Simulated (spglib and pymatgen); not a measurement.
Film: GdTlSe2, R-3m, hexagonal axes (No. 166), a = b = 4.2156 Å, c = 23.1759 Å, α = β = 90.00°, γ = 120.00°.

Substrate: AlN, P6₃mc (No. 186), a = b = 3.1286 Å, c = 5.0170 Å, α = β = 90.00°, γ = 120.00°; face (110).

How well do low-index faces of GdTlSe2 match AlN (110)? Give a small common cell within about 3 % in length and 1 % in angle.

This is not unique; one that fits is lattice matching after Zur and McGill, cells up to 250 Å², about 3 % in length and 1 % in angle, strain as put on the film; geometry alone, chemistry at the interface ignored.

```
film face  film meshes  substrate meshes  area (Å²)  side 1 (Å)  side 2 (Å)  angle (°)  strain 1 (%)  strain 2 (%)
---------  -----------  ----------------  ---------  ----------  ----------  ---------  ------------  ------------
(001)               12                 7      190.3       11.40       17.01       78.8          +2.2          +0.9
(100)             none                 –          –           –           –          –             –             –
(110)             none                 –          –           –           –          –             –             –
(012)             none                 –          –           –           –          –             –             –
```

AlN: Coordinates from mp-661 of the Materials Project (computed, not measured).

Structure: Materials Project mp-569393, relaxed with DFT. (spglib and pymatgen; tolerance 0.01 Å.)
